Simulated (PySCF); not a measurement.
Gas-phase reaction: WCl6 + 3 F2 = WF6 + 6 Cl

Computed with PySCF and rigid-rotor harmonic-oscillator thermochemistry at 1 bar. † marks an energy on the PBE0/def2-TZVP geometry and frequencies. MP2 freezes the core. Open shells (unrestricted): Cl (multiplicity 2); the rest are closed-shell singlets. Spin-orbit splitting is ignored; it lowers the true energy and changes the entropy of Cl. W: scalar-relativistic def2 core potential, no spin-orbit coupling. MP2 isn't extrapolated to the basis-set limit.

ωB97X-V/def2-TZVP† gives ΔH°(298 K) = -563 kJ.

**Question.** What do BLYP/def2-TZVP†, PBE/def2-TZVP†, MP2/def2-SVP† give?

**Answer.** BLYP/def2-TZVP†: -521 kJ; PBE/def2-TZVP†: -380 kJ; MP2/def2-SVP†: -632 kJ. For scale, ΔH°(298 K) is -563 kJ at this level, -526 kJ at ωB97M-V/def2-TZVP†, and runs from -1204 to -196 kJ over the 17 levels computed.
